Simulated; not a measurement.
The structure below was handed to an optimiser as a first guess. [Al(Me)3]+ (intended: bonds 3 Al–C, 9 C–H), positions of Al1 and C2 exchanged.

```xyz
13

Al    -1.4009    -1.4198    -0.1546
C     -0.0080     0.0022     0.0039
H     -1.1353    -2.1802    -0.8964
H     -2.3739    -1.0209    -0.4616
H     -1.5584    -1.9575     0.7867
C     -0.1679     1.6914    -1.0487
H      0.6170     1.7824    -1.8069
H     -0.0843     2.5866    -0.4229
H     -1.1232     1.7637    -1.5797
C      1.5608    -0.2684     1.2087
H      1.9816     0.6788     1.5633
H      2.3803    -0.7982     0.7118
H      1.3121    -0.8601     2.0964
```
Charge +1, spin multiplicity 2.

Calculation: PBE/def2-TZVP, unrestricted.

After 37 energy evaluations the energy has fallen by 405.6 kcal/mol and it ends as a unit of C3H7Al + H2 held by a long Al1···H5 bond of 2.11 Å (total charge +1); an H2 unit (H4–H5 0.77 Å) sits side-on at Al1. Against the start: No longer counted as bonds: Al1–H4 (1.10 → 2.12 Å), Al1–H5 (1.10 → 2.11 Å). Newly counted as bonds: C2–C6 (2.00 → 1.49 Å), C2–C10 (2.00 → 1.49 Å), H4–H5 (1.76 → 0.77 Å). The end point (Cs): minimum.

Final geometry:
```xyz
13

Al    -0.6469    -1.6036    -0.2192
C      0.2669     0.0302     0.0956
H     -0.9304    -3.1432    -0.3071
H     -2.6185    -1.2775    -0.9297
H     -2.3652    -0.5535    -0.8480
C     -0.2958     1.3911    -0.1172
H      0.3348     1.9547    -0.8302
H     -0.2575     1.9687     0.8254
H     -1.3295     1.4221    -0.4872
C      1.6711    -0.0571     0.6005
H      2.3559     0.4664    -0.0927
H      2.0543    -1.0768     0.7457
H      1.7606     0.4786     1.5640
```

Another start of this set ends 32.6 kcal/mol lower at this level (the intended structure, bonds 3 Al–C, 9 C–H; Cs). At the end point <S²> = 0.75. Which piece holds the charge and spin is not read from the run. Bonds are judged by distance (1.2 times the sum of covalent radii, 1.32 for bridging hydrogen, 1.5 where pieces are held stiffly; atoms across a flat four-ring of two O, N, S or halogen bridges, and doubly bridged s-block atoms, are not joined).
